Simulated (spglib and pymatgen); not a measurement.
## Mg2H6Ru structure problem

Consider the following.

```xyz
9
Lattice="0.0000 3.2976 3.2976 3.2976 0.0000 3.2976 3.2976 3.2976 0.0000" Properties=species:S:1:pos:R:3 pbc="T T T"
Mg     4.9463     4.9463     4.9463
Mg     1.6488     1.6488     1.6488
H      3.2976     3.2976     4.9263
H      3.2976     3.2976     1.6688
H      4.9263     3.2976     3.2976
H      1.6688     3.2976     3.2976
H      3.2976     4.9263     3.2976
H      3.2976     1.6688     3.2976
Ru     0.0000     0.0000     0.0000
```

Question: What is the symmetry of this crystal? Give space group, standard cell and sites.

Answer: Cubic, point group m-3m, Pearson symbol cF36; the primitive cell holds 9 atoms. Sites, in one of the equivalent choices of origin:

Space group Fm-3m (No. 225); a = b = c = 6.5951 Å, α = β = γ = 90.00°

```
atom  site  symmetry       x       y       z
----  ----  --------  ------  ------  ------
Mg      8c      -43m  0.2500  0.2500  0.2500
H      24e      4m.m  0.0000  0.0000  0.2530
Ru      4a      m-3m  0.0000  0.0000  0.0000
```

Structure: Materials Project mp-697030, relaxed with DFT. Worked out with spglib and pymatgen to 0.01 Å.
